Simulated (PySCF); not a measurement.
Gas-phase reaction: SnHF3 + HF → SnH2 + 2 F2

Computed with PySCF and rigid-rotor harmonic-oscillator thermochemistry at 1 bar. † marks an energy on the PBE0/def2-TZVP geometry and frequencies; other levels use their own. MP2 and CCSD(T) freeze the core. All species are closed-shell singlets. B3LYP is the form with VWN-RPA correlation. Sn: scalar-relativistic def2 core potential, no spin-orbit coupling. SnHF3, SnH2: computed as isolated molecules; such fragments, hydroxides, amides, oligomers or adducts are transient or little studied in the gas. MP2 isn't extrapolated to the basis-set limit. CCSD(T) isn't extrapolated to the basis-set limit.

```json
[
 {"level": "B3LYP/def2-TZVP†", "ΔH°(298 K), kJ": "1247"},
 {"level": "CCSD(T)/def2-SVP†", "ΔH°(298 K), kJ": "1223"},
 {"level": "HF/def2-TZVP†", "ΔH°(298 K), kJ": "1359"},
 {"level": "M06-2X/def2-TZVP†", "ΔH°(298 K), kJ": "1351"},
 {"level": "MP2/def2-SVP†", "ΔH°(298 K), kJ": "1314"},
 {"level": "PBE/def2-TZVP†", "ΔH°(298 K), kJ": "?"},
 {"level": "PBE0/def2-QZVP†", "ΔH°(298 K), kJ": "?"},
 {"level": "PBE0/def2-TZVP", "ΔH°(298 K), kJ": "1268"},
 {"level": "LDA/def2-TZVP†", "ΔH°(298 K), kJ": "1272"},
 {"level": "ωB97M-V/def2-TZVP†", "ΔH°(298 K), kJ": "?"},
 {"level": "ωB97X-V/def2-TZVP†", "ΔH°(298 K), kJ": "?"}
]
```

Task: What belongs in the gaps?

Result: 
- PBE/def2-TZVP†, ΔH°(298 K), kJ: 1215
- PBE0/def2-QZVP†, ΔH°(298 K), kJ: 1291
- ωB97M-V/def2-TZVP†, ΔH°(298 K), kJ: 1279
- ωB97X-V/def2-TZVP†, ΔH°(298 K), kJ: 1286
